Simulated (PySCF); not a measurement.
Gas-phase reaction: 2 H2O + C3H6 (propylene) → HCOOH + 2 CH4

Energies from PySCF, thermal terms from the rigid-rotor harmonic-oscillator model, ideal gas at 1 bar. 'Table' is the NASA 1993 thermochemical table (part measured, part estimated). † marks an energy on the PBE0/def2-TZVP geometry and frequencies. CCSD(T) freezes the core. All species are closed-shell singlets. For this reaction the table lies outside the span of B3LYP, CCSD(T), M06-2X, MP2, PBE0, r2SCAN, ωB97M-V, ωB97X-V in their largest bases here; which side is off was not settled. CCSD(T) isn't extrapolated to the basis-set limit.

CCSD(T)/def2-SVP† gives ΔH°(298 K) = -119.7 kJ.

Q: What does M06-2X/def2-TZVP† give, and where does the table lie?

A: M06-2X/def2-TZVP†: -89.2 kJ. Table: -63.8 kJ.
